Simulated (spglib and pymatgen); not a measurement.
# Sb₃Cl₉OF₄ structure problem

Space group P-1 (No. 2); a = 7.218 Å, b = 10.162 Å, c = 13.762 Å, α = 91.03°, β = 93.07°, γ = 105.42°

```csv
atom,site,symmetry,x,y,z
Sb,2i,1,0.8007,0.0572,0.2864
Sb,2i,1,0.1880,0.2670,0.8937
Sb,2i,1,0.4002,0.3587,0.6922
Cl,2i,1,0.5034,0.4086,0.2696
Cl,2i,1,0.7044,0.1472,0.4259
Cl,2i,1,0.9340,0.2555,0.2051
Cl,2i,1,0.3222,0.1776,0.0256
Cl,2i,1,0.2594,0.3638,0.5371
Cl,2i,1,0.2960,0.6583,0.3440
Cl,2i,1,0.1383,0.8098,0.0841
Cl,2i,1,0.0921,0.0324,0.3544
Cl,2i,1,0.7579,0.5141,0.0384
O,2i,1,0.1552,0.3155,0.7570
F,2i,1,0.3267,0.1384,0.6663
F,2i,1,0.1581,0.0621,0.8311
F,2i,1,0.5542,0.0342,0.2203
F,2i,1,0.5286,0.6932,0.1620
```

Question: List the strongest reflections for neutron radiation (λ = 1.5401 Å).

Answer: Simulated powder pattern, neutron, λ = 1.5401 Å (kinematic, ideal powder, no thermal factors, coherent scattering alone; the 30 strongest lines at most, above 1 %, up to 2θ = 90°):

```tsv
2θ (°)	d (Å)	I/Imax (%)	hkl
10.91	8.101	41	(0 -1 1)
13.50	6.551	69	(1 -1 0)
14.62	6.052	91	(101)
19.43	4.563	38	(021)
23.29	3.815	40	(-1 1 3)
26.17	3.401	34	(0 -2 3)
27.20	3.275	42	(0 -1 4)
27.26	3.268	63	(-1 2 3)
28.05	3.177	100	(-2 0 2)
28.20	3.161	79	(2 -2 1)
28.29	3.151	46	(031)
28.74	3.102	46	(122)
29.68	3.007	41	(104)
29.78	2.997	73	(2 1 -1)+(-2 2 2)
29.88	2.987	56	(0 -3 2)
30.69	2.910	39	(032)
32.30	2.769	68	(-1 2 4)
35.84	2.502	65	(1 -1 5)
37.50	2.396	39	(041)+(-2 3 3)
38.90	2.313	37	(2 -4 0)
39.01	2.306	59	(-3 1 2)+(-3 0 1)
42.63	2.118	52	(-3 0 3)
43.93	2.059	38	(-1 2 6)
44.25	2.045	57	(1 -2 6)
51.84	1.762	73	(1 -5 4)+(2 -4 5)
51.87	1.761	36	(3 -1 5)+(241)
53.08	1.723	43	(-3 4 4)
54.52	1.681	41	(127)+(3 -3 5)
55.90	1.643	50	(4 -2 3)
60.19	1.536	49	(2 1 -8)
```

Coordinates from mp-1219529 of the Materials Project (computed, not measured). By spglib and pymatgen, symprec 0.01 Å.
